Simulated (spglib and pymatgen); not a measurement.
# Pb4SeBr6: a form to analyse

```
CELL_PARAMETERS angstrom
     -2.18723     8.02308     5.08612
      2.18723    -8.02308     5.08612
      2.18723     8.02308    -5.08612
ATOMIC_POSITIONS crystal
  Pb 0.50776 0.00776 0.50000
  Pb 0.48501 0.22560 0.25941
  Pb 0.96619 0.22560 0.74059
  Pb 0.96436 0.96436 0.00000
  Se 0.78670 0.28670 0.50000
  Br 0.67203 0.53598 0.13605
  Br 0.39993 0.53598 0.86395
  Br 0.08773 0.71014 0.37759
  Br 0.33255 0.71014 0.62241
  Br 0.11703 0.92552 0.19151
  Br 0.73401 0.92552 0.80849
```

Problem. Compute the reciprocal basis b1, b2, b3 (a_i·b_j = 2π δ_ij).

Solution. rows in 1/Å:
```
0.0000  0.3916  0.6177
1.4363  0.0000  0.6177
1.4363  0.3916  0.0000
```

Zone volume 0.6948 Å⁻³.

Problem. How many irreducible k-points remain of a Γ-centred 8×8×8 mesh, with time reversal?

Solution. 95 of 512.

Structure: Materials Project mp-655489, relaxed with DFT. Analysis: spglib and pymatgen, 0.01 Å.
